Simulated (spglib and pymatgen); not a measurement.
**Zr5GaSn3 in P6₃/mcm**

```cif
data_Ga2Sn6Zr10
_chemical_formula_sum 'Zr10 Ga2 Sn6'
_space_group_name_H-M_alt 'P63/mcm'
_space_group_IT_number 193
_space_group_name_Hall '-P 6c 2'
_cell_length_a 8.69343
_cell_length_b 8.69343
_cell_length_c 5.89692
_cell_angle_alpha 90.000
_cell_angle_beta 90.000
_cell_angle_gamma 120.000
loop_
_atom_site_label
_atom_site_type_symbol
_atom_site_symmetry_multiplicity
_atom_site_Wyckoff_symbol
_atom_site_fract_x
_atom_site_fract_y
_atom_site_fract_z
_atom_site_occupancy
Zr1 Zr 6 g 0.26487 0.26487 0.75000 1
Zr2 Zr 4 d 0.33333 0.66667 0.00000 1
Ga1 Ga 2 b 0.00000 0.00000 0.00000 1
Sn1 Sn 6 g 0.38857 0.38857 0.25000 1
```

Task: What layers does a cut along (001) meet, and what is the surface unit cell?

Result: Surface mesh 8.693 Å × 8.693 Å, angle 120.0°, area 65.45 Å². The stacking repeats (up to a lateral shift) every 5.897 Å. Layers (atoms within 0.1 Å grouped), per mesh:

| layer | height (Å) | atoms | gap to next (Å) |
|---|---|---|---|
| 1 | 0.00 | Sn3 Zr3 | 1.47 |
| 2 | 1.47 | Ga Zr2 | 1.47 |
| 3 | 2.95 | Sn3 Zr3 | 1.47 |
| 4 | 4.42 | Ga Zr2 | 1.47 |

Structure: Materials Project mp-31207, relaxed with DFT. (spglib and pymatgen; tolerance 0.01 Å.)
